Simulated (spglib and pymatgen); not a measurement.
# Ta3FeS6 in P6₃22

Space group P6₃22 (No. 182); a = 5.744 Å, b = 5.744 Å, c = 11.851 Å, α = 90.00°, β = 90.00°, γ = 120.00°

```json
[
 {"atom": "Ta", "site": "2a", "symmetry": "32.", "x": "0.0000", "y": "0.0000", "z": "0.0000"},
 {"atom": "Ta", "site": "4f", "symmetry": "3..", "x": "0.6667", "y": "0.3333", "z": "0.0047"},
 {"atom": "Fe", "site": "2c", "symmetry": "3.2", "x": "0.3333", "y": "0.6667", "z": "0.2500"},
 {"atom": "S", "site": "12i", "symmetry": "1", "x": "0.0051", "y": "0.3365", "z": "0.3678"}
]
```

Q: Generate every atomic position in the conventional cell.

A: 20 atoms, in fractional coordinates:

| atom | x | y | z |
|---|---|---|---|
| Ta | 0.0000 | 0.0000 | 0.0000 |
| Ta | 0.0000 | 0.0000 | 0.5000 |
| Ta | 0.3333 | 0.6667 | 0.5047 |
| Ta | 0.3333 | 0.6667 | 0.9953 |
| Ta | 0.6667 | 0.3333 | 0.0047 |
| Ta | 0.6667 | 0.3333 | 0.4953 |
| Fe | 0.3333 | 0.6667 | 0.2500 |
| Fe | 0.6667 | 0.3333 | 0.7500 |
| S | 0.0051 | 0.3365 | 0.3678 |
| S | 0.0051 | 0.6686 | 0.1322 |
| S | 0.3314 | 0.3365 | 0.1322 |
| S | 0.3314 | 0.9949 | 0.3678 |
| S | 0.3365 | 0.0051 | 0.6322 |
| S | 0.3365 | 0.3314 | 0.8678 |
| S | 0.6635 | 0.6686 | 0.3678 |
| S | 0.6635 | 0.9949 | 0.1322 |
| S | 0.6686 | 0.0051 | 0.8678 |
| S | 0.6686 | 0.6635 | 0.6322 |
| S | 0.9949 | 0.3314 | 0.6322 |
| S | 0.9949 | 0.6635 | 0.8678 |

The structure is the DFT-relaxed one (GGA, GGA+U or r2SCAN) of Materials Project entry mp-1189616. (spglib and pymatgen; tolerance 0.01 Å.)
